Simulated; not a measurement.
Reaction: C3H7F (SMILES C(C)CF) → C2H5 (SMILES [CH2]C, doublet) + CH2F (SMILES [CH2]F, doublet) (the C-C bond breaks)
Each species at its own B3LYP-D3(BJ)/def2-TZVP minimum, one conformer.

Total energies in hartree. Radicals and triplets start from unrestricted determinants; spin-orbit coupling is neglected. Correlated methods leave the cores frozen. No relativity.

```tsv
species	HF/cc-pVTZ	CCSD(T)/cc-pVTZ	HF/cc-pVQZ	CCSD(T)/cc-pVQZ	CCSD(T)/cc-pVDZ	CCSDT(Q)/cc-pVDZ
1: C3H7F (SMILES CCCF)	-217.19709	-218.04366	-217.21311	-218.11183	-217.81021	-217.81221
2: C2H5 (SMILES [CH2]C, doublet)	-78.62785	-79.00245	-78.63306	-79.02569	-78.91562	-78.91668
3: CH2F (SMILES [CH2]F, doublet)	-138.46090	-138.88721	-138.47244	-138.93090	-138.74304	-138.74414
```

**Question.** Work out the bond dissociation energy (electronic) in kJ/mol: take Hartree-Fock from cc-pVQZ, extrapolate the CCSD(T) correlation energy as X^-3 (X = 3, 4), and add CCSDT(Q) - CCSD(T) in cc-pVDZ. 1 hartree = 2625.5 kJ/mol.

**Answer.** 
Species 1: correlation (64·(-0.89872) - 27·(-0.84657))/37 = -0.93678; step -0.00200; E1 = -217.21311 + (-0.93678) + (-0.00200) = -218.15189
Species 2: correlation (64·(-0.39263) - 27·(-0.37460))/37 = -0.40579; step -0.00106; E2 = -78.63306 + (-0.40579) + (-0.00106) = -79.03991
Species 3: correlation (64·(-0.45846) - 27·(-0.42631))/37 = -0.48192; step -0.00110; E3 = -138.47244 + (-0.48192) + (-0.00110) = -138.95546
-1·E1 +1·E2 +1·E3 = 0.15652 hartree = 410.9 kJ/mol.
